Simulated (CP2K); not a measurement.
Band structure of NbP₂ (P1, 6 atoms in the cell).

```xyz
6
Lattice="4.7411 0.0000 0.0000 3.5900 3.0967 0.0000 -3.4515 -1.2830 6.6229" Properties=species:S:1:pos:R:3 pbc="T T T"
Nb     4.2315     1.5531     5.2784
Nb     0.6825     0.2405     1.3051
P      1.8736     0.6798     5.9757
P      3.0202     1.1263     0.6748
P     -0.7325    -0.2388     3.4988
P      5.5634     2.0804     3.1359
```

Method of the run: LDA (Pade form), GPW, DZVP-MOLOPT-SR-GTH basis, GTH-PADE potentials (GTH_POTENTIALS) run with CP2K.

Settings: CUTOFF = 500 Ry; REL_CUTOFF = 50 Ry; SMEAR/METHOD = FERMI_DIRAC; ELECTRONIC_TEMPERATURE = 1160.45 K; KPOINTS/SCHEME = MONKHORST-PACK 6 6 3; GAMMA_CENTERED = T; XC_FUNCTIONAL = PADE; Nb/BASIS_SET = DZVP-MOLOPT-SR-GTH-q13; Nb/POTENTIAL = GTH-PADE-q13; P/BASIS_SET = DZVP-MOLOPT-SR-GTH-q5; P/POTENTIAL = GTH-PADE-q5; METHOD = GPW; EPS_DEFAULT = 1e-10; EXTRAPOLATION = USE_GUESS.

The starting cell comes from a database of computed structures (which also holds hypothetical and non-ambient phases and stackings), without a prior relaxation at this level. Its atoms were displaced at random from the sites of space group no. 12. Spin polarisation is off. Values carry the incompleteness of an atom-centred basis.

Levels in eV from the Fermi level, bands 20 to 25:
```json
[
 {"point": "X", "20": "-1.16", "21": "-0.82", "22": "-0.65", "23": "0.08", "24": "0.42", "25": "1.32"},
 {"point": "Γ", "20": "-1.99", "21": "-1.11", "22": "-0.93", "23": "-0.27", "24": "0.68", "25": "1.15"}
]
```

Bands cross the Fermi level along this path, so the cell is metallic at this level.

Higher empty bands are left out: an atom-centred basis made for the valence describes them poorly.
